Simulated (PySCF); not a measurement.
Constitutional and geometric isomers with formula C2H5B. All species are isolated molecules in the gas phase. One relaxed conformer stands for each flexible species; it need not be the lowest. Strings in code marks are SMILES.

All values below come from PBE0-D4/def2-TZVP (PySCF). 

```json
[
 {"species": "`B1CC1`", "LUMO (eV)": "-1.27", "HOMO–LUMO gap (eV)": "6.12"},
 {"species": "`[H]/B=C/C`", "LUMO (eV)": "-1.34", "HOMO–LUMO gap (eV)": "4.93"},
 {"species": "`C=CB`", "LUMO (eV)": "-2.08", "HOMO–LUMO gap (eV)": "?"},
 {"species": "`C=BC`", "LUMO (eV)": "-0.66", "HOMO–LUMO gap (eV)": "?"}
]
```

Question: Fill in the missing entries.

Answer: 
- `C=CB`, HOMO–LUMO gap (eV): 6.42
- `C=BC`, HOMO–LUMO gap (eV): 5.51
